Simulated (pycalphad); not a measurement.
An equivalent pycalphad script:

```python
from pycalphad import Database, equilibrium, calculate, variables as v
import numpy as np
db = Database('COST507.tdb')
comps = ['CU', 'CR', 'VA']
phases = ['BCC_A2', 'FCC_A1', 'LIQUID']
eq = equilibrium(db, comps, phases, {v.X('CR'): 0.0915, v.T: np.arange(2250, 499, -75), v.P: 101325, v.N: 1}, output=['HM', 'SM'])
```

Source of the numbers: pycalphad with the COST 507 light-alloy database (1999); pressure 1 atm. The data set is of 1999 and partly superseded. Phase fractions are per mole of atoms. Kinetics are ignored, which matters at the lower temperatures.

Results at three of the temperatures:

```
T = 2100.00 K, P = 101325 Pa, N = 1 mol of atoms
G = -139313 J/mol, H = 71265 J/mol, S = 100.27 J/(mol K)  (SER reference)
chemical potentials (J/mol): Cu -140229, Cr -130209
phase             fraction      x(Cu)      x(Cr)
LIQUID              1.0000     0.9085     0.0915
```

```
T = 1725.00 K, P = 101325 Pa, N = 1 mol of atoms
G = -102883 J/mol, H = 58962 J/mol, S = 93.82 J/(mol K)  (SER reference)
chemical potentials (J/mol): Cu -104461, Cr -87215
phase             fraction      x(Cu)      x(Cr)
LIQUID              1.0000     0.9085     0.0915
```

```
T = 1350.00 K, P = 101325 Pa, N = 1 mol of atoms
G = -69680 J/mol, H = 42430 J/mol, S = 83.04 J/(mol K)  (SER reference)
chemical potentials (J/mol): Cu -70840, Cr -58169
phase             fraction      x(Cu)      x(Cr)
LIQUID              0.9254     0.9817     0.0183
BCC_A2              0.0746   1.47e-08     1.0000
```

Changes of the phase set, refined by bisection:

```csv
T (K),phases above,phases below
1658.8,liquid,bcc + liquid
1347.9,bcc + liquid,bcc + fcc
```

BCC_A2 is bcc.
